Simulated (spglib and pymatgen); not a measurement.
```yaml
crystal:
  lattice:
    - [-2.07323, 2.07323, 5.20570]
    - [2.07323, -2.07323, 5.20570]
    - [2.07323, 2.07323, -5.20570]
  atoms:
    - { symbol: Ca, position: [0.00000, 0.00000, 0.00000] }
    - { symbol: Ge, position: [0.37338, 0.37338, 0.00000] }
    - { symbol: Ge, position: [0.62662, 0.62662, 0.00000] }
    - { symbol: Rh, position: [0.25000, 0.75000, 0.50000] }
    - { symbol: Rh, position: [0.75000, 0.25000, 0.50000] }
```

**Question.** Compute the reciprocal basis b1, b2, b3 (a_i·b_j = 2π δ_ij).

**Answer.** rows in 1/Å:
```
0.0000  1.5153  0.6035
1.5153  0.0000  0.6035
1.5153  1.5153  0.0000
```

Zone volume 2.771 Å⁻³.

**Question.** Reduce the Γ-centred 12×12×12 Monkhorst–Pack mesh by symmetry and time reversal: how many points are left?

**Answer.** 163 of 1728.

**Question.** Give a standard band path and its points in this reciprocal basis.

**Answer.** Several could match; the one computed here: the path of Hinuma et al. (seekpath, lattice type tI2): Γ–X, X–P, P–N, N–Γ, Γ–M, M–S, S_0–Γ, X–R, G–M.

```csv
point,k1,k2,k3
Γ,0.0000,0.0000,0.0000
X,0.0000,0.0000,0.5000
P,0.2500,0.2500,0.2500
N,0.0000,0.5000,0.0000
M,0.5000,0.5000,-0.5000
S,0.2897,0.7103,-0.2897
S_0,-0.2897,0.2897,0.2897
R,-0.0793,0.0793,0.5000
G,0.5000,0.5000,-0.0793
```

Coordinates from mp-16261 of the Materials Project (computed, not measured). By spglib and pymatgen, symprec 0.01 Å.
